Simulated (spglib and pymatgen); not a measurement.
```
CELL_PARAMETERS angstrom
      6.29429     0.00000     0.00000
      0.00000     6.29429     0.00000
      0.00000     0.00000     6.29429
ATOMIC_POSITIONS crystal
  Ge 0.12205 0.87795 0.37795
  Ge 0.37795 0.12205 0.87795
  Ge 0.62205 0.62205 0.62205
  Ge 0.87795 0.37795 0.12205
  Te 0.87780 0.12220 0.62220
  Te 0.62220 0.87780 0.12220
  Te 0.37780 0.37780 0.37780
  Te 0.12220 0.62220 0.87780
  Pt 0.51402 0.48598 0.98598
  Pt 0.98598 0.51402 0.48598
  Pt 0.01402 0.01402 0.01402
  Pt 0.48598 0.98598 0.51402
```

**Question.** Give it as an XYZ file.

**Answer.** 
```xyz
12
Lattice="6.2943 0.0000 0.0000 0.0000 6.2943 0.0000 0.0000 0.0000 6.2943" Properties=species:S:1:pos:R:3 pbc="T T T"
Ge     0.7682     5.5261     2.3789
Ge     2.3789     0.7682     5.5261
Ge     3.9154     3.9154     3.9154
Ge     5.5261     2.3789     0.7682
Te     5.5251     0.7692     3.9163
Te     3.9163     5.5251     0.7692
Te     2.3780     2.3780     2.3780
Te     0.7692     3.9163     5.5251
Pt     3.2354     3.0589     6.2060
Pt     6.2060     3.2354     3.0589
Pt     0.0882     0.0882     0.0882
Pt     3.0589     6.2060     3.2354
```

The structure is the DFT-relaxed one (GGA, GGA+U or r2SCAN) of Materials Project entry mp-1224373. Worked out with spglib and pymatgen to 0.01 Å.
